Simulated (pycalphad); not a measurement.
CALPHAD calculation (pycalphad, COST 507 light-alloy database (1999)), 1 atm. The database dates from 1999; later assessments differ in places, in temperatures and in the compounds included. Amounts are mole fractions of atoms.

**Question.** Give the equilibrium state of Sn-25.24Al (at.%) at 317 °C.

**Answer.** liquid, fraction 0.790, with 5.3 Al at.%; fcc, fraction 0.210, with 99.98 Al at.%.

**Question.** Give the equilibrium state of Sn-25.24Al (at.%) at 217 °C.

**Answer.** 
```
T = 490.00 K, P = 101325 Pa, N = 1 mol of atoms
G = -23683 J/mol, H = 5520 J/mol, S = 59.60 J/(mol K)  (SER reference)
chemical potentials (J/mol): Sn -26558, Al -15166
phase             fraction      x(Sn)      x(Al)
BCT_A5              0.7541     0.9913     0.0087
FCC_A1              0.2459   2.89e-05     1.0000
```

FCC_A1 is fcc; BCT_A5 is bct (Sn).
